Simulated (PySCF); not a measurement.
Gas-phase reaction: CH2FCF3 + 2 CF4 = 2 C2F5 + 2 HF

Computed with PySCF and rigid-rotor harmonic-oscillator thermochemistry at 1 bar. † marks an energy on the PBE0/def2-TZVP geometry and frequencies; other levels use their own. MP2 and CCSD(T) freeze the core. Open shells (unrestricted): C2F5 (multiplicity 2); the rest are closed-shell singlets. C2F5: computed as isolated molecules; such fragments, hydroxides, amides, oligomers or adducts are transient or little studied in the gas. MP2 isn't extrapolated to the basis-set limit. CCSD(T) isn't extrapolated to the basis-set limit.

```json
[
 {"level": "CCSD(T)/def2-SVP†", "ΔH°(298 K), kJ": "…"},
 {"level": "MP2/def2-TZVPP†", "ΔH°(298 K), kJ": "…"},
 {"level": "PBE/def2-TZVP†", "ΔH°(298 K), kJ": "420"},
 {"level": "PBE0/def2-QZVP†", "ΔH°(298 K), kJ": "…"},
 {"level": "PBE0/def2-TZVP", "ΔH°(298 K), kJ": "436"},
 {"level": "ωB97M-V/def2-TZVP†", "ΔH°(298 K), kJ": "460"}
]
```

Task: Some entries are withheld; supply them.

Result: 
- CCSD(T)/def2-SVP†, ΔH°(298 K), kJ: 489
- MP2/def2-TZVPP†, ΔH°(298 K), kJ: 450
- PBE0/def2-QZVP†, ΔH°(298 K), kJ: 421
